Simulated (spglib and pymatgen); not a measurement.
Space group P6₃mc (No. 186); a = 4.2112 Å, b = 4.2112 Å, c = 7.0899 Å, α = 90.00°, β = 90.00°, γ = 120.00°

```csv
atom,site,symmetry,x,y,z
Er,2a,3m.,0.0000,0.0000,0.2377
Cu,2b,3m.,0.3333,0.6667,0.0281
Ge,2b,3m.,0.3333,0.6667,0.4607
```

Task: List the spots of the zero-order Laue zone for the beam along [100].

Result: one of each Friedel pair, out to 0.63 1/Å (kinematic intensities, thin crystal, no double diffraction; above 0.5 % of the strongest):

```tsv
hkl	g (1/Å)	d (Å)	I (%)
010	0.274	3.647	15
011	0.308	3.243	3.1
0 1 -1	0.308	3.243	3.1
012	0.393	2.542	100
0 1 -2	0.393	2.542	100
013	0.504	1.983	9.6
0 1 -3	0.504	1.983	9.6
020	0.548	1.823	5.6
004	0.564	1.772	74
021	0.566	1.766	1.0
0 2 -1	0.566	1.766	1.0
022	0.617	1.622	48
0 2 -2	0.617	1.622	48
014	0.627	1.594	9.0
0 1 -4	0.627	1.594	9.0
```

Coordinates from mp-9390 of the Materials Project (computed, not measured). By spglib and pymatgen, symprec 0.01 Å.
